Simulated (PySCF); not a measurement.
Gas-phase reaction: 2 InCl₂ → 2 InCl + Cl₂

Method: PySCF energies (xtb for GFN2) plus ideal-gas RRHO corrections (1 bar). † marks an energy on the PBE0/def2-TZVP geometry and frequencies; other levels use their own. CCSD(T) freezes the core. Open shells (unrestricted): InCl₂ (multiplicity 2); the rest are closed-shell singlets. GFN2 has no spin-polarisation term. B3LYP is the form with VWN-RPA correlation. In: scalar-relativistic def2 core potential, no spin-orbit coupling. InCl₂: computed as isolated molecules; such fragments, hydroxides, amides, oligomers or adducts are transient or little studied in the gas. CCSD(T) isn't extrapolated to the basis-set limit; its ΔH°(298 K) is 150.6 kJ in def2-SVP and 119.1 kJ in def2-TZVPP. The harmonic model lacks anharmonicity and excited electronic states, which grow with temperature; levels with a mode under 35 cm⁻¹ are left out. Soft modes under 120 cm⁻¹ make the harmonic entropy rough for InCl₂.

```
level              ΔE electronic, kJ  ΔH°(298 K), kJ  ΔS°(298 K), J/K  ΔG°(1000 K), kJ
-----------------  -----------------  --------------  ---------------  ---------------
B3LYP/def2-TZVP†                  96              95               91                6
BLYP/def2-TZVP†                   77              76               91              -13
CCSD(T)/def2-SVP†                152             151               91               61
GFN2-xTB                          52              52               78              -24
HF/def2-TZVP†                    202             200               91              111
M06-2X/def2-TZVP†                158             156               91               67
PBE/def2-SVP                     129             128               89               41
PBE/def2-TZVP†                   106             105               91               16
PBE0/def2-QZVP†                  127             126               91               37
PBE0/def2-SVP†                   150             149               91               60
```
ΔH° is lowest at GFN2-xTB and highest at HF/def2-TZVP†. No reference value is set beside these.
